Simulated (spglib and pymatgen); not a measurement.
Space group Fm-3m (No. 225); a = 9.519 Å, b = 9.519 Å, c = 9.519 Å, α = 90.00°, β = 90.00°, γ = 90.00°

```csv
atom,site,symmetry,x,y,z
Cs,8c,-43m,0.2500,0.2500,0.2500
Rb,4b,m-3m,0.5000,0.5000,0.5000
Sc,4a,m-3m,0.0000,0.0000,0.0000
F,24e,4m.m,0.0000,0.0000,0.2148
```

**Question.** Treat the ions as point charges Cs +1, Rb +1, Sc +3, F -1: what are the Madelung potentials and the lattice sum per formula unit?

**Answer.** Ewald energy -88.95 eV per Cs2RbScF6 (-8582 kJ/mol). Potentials: Cs (8c) -8.05 V, Rb (4b) -10.15 V, Sc (4a) -28.86 V, F (24e) 10.84 V (zero of potential: the cell average). This is the point-charge term alone, without repulsion, polarisation or covalency.

The structure is the DFT-relaxed one (GGA, GGA+U or r2SCAN) of Materials Project entry mp-1111963. Worked out with spglib and pymatgen to 0.01 Å.
